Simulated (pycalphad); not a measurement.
An equivalent pycalphad script:

```python
from pycalphad import Database, equilibrium, calculate, variables as v
import numpy as np
db = Database('COST507.tdb')
comps = ['SN', 'ZN', 'VA']
phases = ['BCT_A5', 'HCP_ZN', 'LIQUID']
eq = equilibrium(db, comps, phases, {v.X('ZN'): 0.546, v.T: np.arange(650, 299, -10), v.P: 101325, v.N: 1}, output=['HM', 'SM'])
```

Computed with pycalphad from the COST 507 light-alloy database (1999), at 1 atm. These are 1990s assessments: newer ones move some temperatures and phases. Amounts are mole fractions of atoms.

Results at three of the temperatures:

```
T = 600.00 K, P = 101325 Pa, N = 1 mol of atoms
G = -32416 J/mol, H = 17351 J/mol, S = 82.95 J/(mol K)  (SER reference)
chemical potentials (J/mol): Sn -37641, Zn -28072
phase             fraction      x(Sn)      x(Zn)
LIQUID              0.8507     0.5334     0.4666
HCP_ZN              0.1493     0.0018     0.9982
```

```
T = 460.00 K, P = 101325 Pa, N = 1 mol of atoms
G = -22161 J/mol, H = 4428 J/mol, S = 57.80 J/(mol K)  (SER reference)
chemical potentials (J/mol): Sn -24612, Zn -20123
phase             fraction      x(Sn)      x(Zn)
HCP_ZN              0.5437   0.000373     0.9996
BCT_A5              0.4563     0.9945     0.0055
```

```
T = 450.00 K, P = 101325 Pa, N = 1 mol of atoms
G = -21586 J/mol, H = 4143 J/mol, S = 57.18 J/(mol K)  (SER reference)
chemical potentials (J/mol): Sn -23979, Zn -19596
phase             fraction      x(Sn)      x(Zn)
HCP_ZN              0.5438     0.0003     0.9997
BCT_A5              0.4562     0.9948     0.0052
```

Changes of the phase set, refined by bisection:

```csv
T (°C),phases above,phases below
344.2,liquid,hcp (Zn) + liquid
198.5,hcp (Zn) + liquid,bct (Sn) + hcp (Zn)
```

HCP_ZN is hcp (Zn); BCT_A5 is bct (Sn).
